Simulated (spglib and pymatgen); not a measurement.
Total pair distribution g(r) of the ideal crystal, all pairs weighted alike, broadened by a Gaussian of σ = 0.08 Å:

(r (Å), g(r)): (1.4, 0.00); (1.5, 0.10); (1.6, 1.03); (1.7, 2.46); (1.8, 1.65); (1.9, 0.36); (2.0, 0.02); (2.1, 0.04); (2.2, 0.35); (2.3, 0.79); (2.4, 0.72); (2.5, 0.73); (2.6, 0.84); (2.7, 1.07); (2.8, 1.76); (2.9, 1.71); (3.0, 1.14); (3.1, 1.00); (3.2, 1.14); (3.3, 1.38); (3.4, 1.17); (3.5, 0.97); (3.6, 0.92); (3.7, 1.01); (3.8, 1.15); (3.9, 0.91); (4.0, 0.64); (4.1, 0.61); (4.2, 0.71); (4.3, 0.88); (4.4, 0.97); (4.5, 1.33); (4.6, 1.39); (4.7, 1.04); (4.8, 1.06); (4.9, 1.18); (5.0, 1.20); (5.1, 1.12); (5.2, 1.05); (5.3, 0.89); (5.4, 0.73); (5.5, 0.63); (5.6, 0.75); (5.7, 0.84); (5.8, 1.03); (5.9, 1.32); (6.0, 1.13)

Problem. Which structure gives this pair distribution?
A) Sr2CdWO6, Fm-3m (No. 225), a = b = c = 8.3550 Å, α = β = γ = 90.00°
B) SrCdAs2O7, P-1 (No. 2), a = 5.8985 Å, b = 7.2839 Å, c = 7.6268 Å, α = 101.17°, β = 90.36°, γ = 98.72°
C) Sr2CdWO6, Pmm2 (No. 25), a = 5.8942 Å, b = 8.3487 Å, c = 5.9529 Å, α = β = γ = 90.00°

Solution. B, SrCdAs2O7, P-1 (No. 2), a = 5.8985 Å, b = 7.2839 Å, c = 7.6268 Å, α = 101.17°, β = 90.36°, γ = 98.72°

Other candidates: Sr2CdWO6, DFT-relaxed, Materials Project mp-18903; Sr2CdWO6, DFT-relaxed, Materials Project mp-1179262.

Coordinates from mp-1190367 of the Materials Project (computed, not measured). By spglib and pymatgen, symprec 0.01 Å.
